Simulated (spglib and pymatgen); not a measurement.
# Ho5P12Ru19: one structure

Ho₅P₁₂Ru₁₉: hexagonal, a = 12.4263 Å, b = 12.4263 Å, c = 3.9611 Å, α = 90.00°, β = 90.00°, γ = 120.00°.

### Question
Compute d for (3 -2 3) and (1 0 -1) and their interplanar angle.

### Answer
d(3 -2 3) = 1.256 Å, d(1 0 -1) = 3.717 Å, angle between normals 144.3°; both lie in the zone [131].

### Question
Give the spacings of the planes (221) and (-1 3 2) and the angle between them.

### Answer
d(221) = 2.444 Å, d(-1 3 2) = 1.781 Å, angle between normals 38.7°; both lie in the zone [1 -5 8].

### Question
Compute d for (113) and (121) and their interplanar angle.

### Answer
d(113) = 1.292 Å, d(121) = 2.838 Å, angle between normals 32.5°; both lie in the zone [-5 2 1].

Structure: Materials Project mp-1199917, relaxed with DFT. Analysis: spglib and pymatgen, 0.01 Å.
